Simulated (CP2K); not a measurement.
CP2K 2026.2, DFT, PBE, Gaussian and plane waves, DZVP-MOLOPT bases, GTH-PBE potentials: cubic fluorite HfO2, atoms displaced (Hf32O64), 96 atoms. Basis and mesh were picked for this test and aren't claimed converged.

| Quantity | Value |
|---|---|
| cell | 10.16, 10.16, 10.16 Å; 90, 90, 90° |
| distance to the nearest atom | 2.09 to 2.20 Å |
| SCF method | orbital transformation (no DIAGONALIZATION or MIXING section) |
| task | scf |
| basis | Hf=DZVP-MOLOPT-SR-GTH-q12 O=DZVP-MOLOPT-SR-GTH-q6 |
| GLOBAL/RUN_TYPE | ENERGY_FORCE |
| GLOBAL/PRINT_LEVEL | LOW |
| QS/METHOD | GPW |
| QS/EPS_DEFAULT | 1e-12 |
| MGRID/CUTOFF | 400 Ry |
| MGRID/REL_CUTOFF | 50 Ry |
| SCF/SCF_GUESS | ATOMIC |
| SCF/EPS_SCF | 1e-06 |
| SCF/OUTER_SCF/EPS_SCF | 1e-06 |
| GLOBAL/PREFERRED_DIAG_LIBRARY | ELPA (default) |
| SCF/OT/ALGORITHM | STRICT (default) |
| SCF/OT/N_HISTORY_VEC | 7 (default) |
| MGRID/NGRIDS | 4 (default) |
| basis functions | 1664 |

Machine A. Machine: one whole node, Intel Xeon 6 (Granite Rapids), 96 cores on 1 socket, 2 hardware threads a core, 3 L3 cache groups, 3 NUMA nodes.

Machine B. Hardware: AMD EPYC (Zen 5), 96 cores on 1 socket, no SMT, 12 L3 cache groups; 94 cores' worth of CPU time may be used.

Each time is the median wall time of two to five repeats, run one at a time on the otherwise empty machine; start-up is included. Processes are pinned to neighbouring cores unless said otherwise. The times hold for this build (conda-forge: MPICH, OpenMP, OpenBLAS, FFTW, ScaLAPACK, ELPA, COSMA, DBCSR on BLAS). Scratch files lie in a memory file system.

All on 48 ranks. Base settings, kept where nothing else is said: SCF/MAX_SCF = 25, SCF/OT/MINIMIZER = DIIS, SCF/OT/PRECONDITIONER = FULL_SINGLE_INVERSE, SCF/OUTER_SCF/MAX_SCF = 12. On machine A:

```
run                                           wall time on A
--------------------------------------------  --------------
the base settings                                       20 s
SCF/OT/PRECONDITIONER = FULL_S_INVERSE                  43 s
SCF/MAX_SCF = 10, SCF/OUTER_SCF/MAX_SCF = 30            17 s
SCF/OT/MINIMIZER = CG                                   26 s
SCF/OT/PRECONDITIONER = FULL_KINETIC                    25 s
SCF/OT/PRECONDITIONER = FULL_SINGLE                     28 s
```

Problem. What do these runs take on the other node, and does the best choice change?

Solution. 
```tsv
run	A	B	B over A
the base settings	20 s	16 s	0.82
SCF/OT/PRECONDITIONER = FULL_S_INVERSE	43 s	35 s	0.82
SCF/MAX_SCF = 10, SCF/OUTER_SCF/MAX_SCF = 30	17 s	14 s	0.82
SCF/OT/MINIMIZER = CG	26 s	21 s	0.81
SCF/OT/PRECONDITIONER = FULL_KINETIC	25 s	21 s	0.82
SCF/OT/PRECONDITIONER = FULL_SINGLE	28 s	23 s	0.82
```

B takes 0.81 to 0.82 times the time of A. The shortest run is SCF/MAX_SCF = 10, SCF/OUTER_SCF/MAX_SCF = 30 on both.
